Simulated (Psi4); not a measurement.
A dimer, CO2 ··· CH4O (SMILES O=C=O and CO); the first 3 atoms form monomer A.

```
9

O      1.1597    -0.0009     0.0000
C      0.0000     0.0000     0.0000
O     -1.1597     0.0009     0.0000
C      1.1569     0.0860    -3.2902
O      0.7876     1.2790    -2.6127
H      1.6744     0.2897    -4.2341
H      0.2341    -0.4476    -3.5133
H      1.7890    -0.5617    -2.6726
H      1.5854     1.7734    -2.4012
```

**Question.** What interaction energy does SAPT0/jun-cc-pVDZ, frozen core in Psi4 give, and which attractive term is the largest?

**Answer.** Total -1.91 kcal/mol: electrostatics -3.49, exchange 3.44, induction -0.38, dispersion -1.48. The most attractive term is electrostatics.
